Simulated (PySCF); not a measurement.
Gas-phase reaction: 2 VF5 + 2 HOF ⇌ 2 VOF3 + 3 F2 + 2 H

Method: PySCF energies plus ideal-gas RRHO corrections (1 bar). † marks an energy on the PBE0/def2-TZVP geometry and frequencies; other levels use their own. 6-31G* has spherical d functions here. Open shells (unrestricted): H (multiplicity 2); the rest are closed-shell singlets. B3LYP is the form with VWN-RPA correlation. The harmonic model lacks anharmonicity and excited electronic states, which grow with temperature; levels with a mode under 35 cm⁻¹ are left out. Soft modes under 120 cm⁻¹ make the harmonic entropy rough for VF5.

```json
[
 {"level": "B3LYP/6-31G*", "ΔE electronic, kJ": "1155", "ΔH°(298 K), kJ": "1105", "ΔS°(298 K), J/K": "340", "ΔG°(1200 K), kJ": "686"},
 {"level": "HF/6-31G*", "ΔE electronic, kJ": "1021", "ΔH°(298 K), kJ": "964", "ΔS°(298 K), J/K": "345", "ΔG°(1200 K), kJ": "538"},
 {"level": "PBE/def2-SVP", "ΔE electronic, kJ": "1145", "ΔH°(298 K), kJ": "1095", "ΔS°(298 K), J/K": "339", "ΔG°(1200 K), kJ": "678"},
 {"level": "PBE0/def2-TZVP", "ΔE electronic, kJ": "1160", "ΔH°(298 K), kJ": "1108", "ΔS°(298 K), J/K": "340", "ΔG°(1200 K), kJ": "690"},
 {"level": "ωB97M-V/def2-TZVP†", "ΔE electronic, kJ": "1163", "ΔH°(298 K), kJ": "1111", "ΔS°(298 K), J/K": "340", "ΔG°(1200 K), kJ": "693"},
 {"level": "ωB97X-V/def2-TZVP†", "ΔE electronic, kJ": "1155", "ΔH°(298 K), kJ": "1103", "ΔS°(298 K), J/K": "340", "ΔG°(1200 K), kJ": "685"}
]
```
ΔH° is lowest at HF/6-31G* and highest at ωB97M-V/def2-TZVP†. No reference value is set beside these.
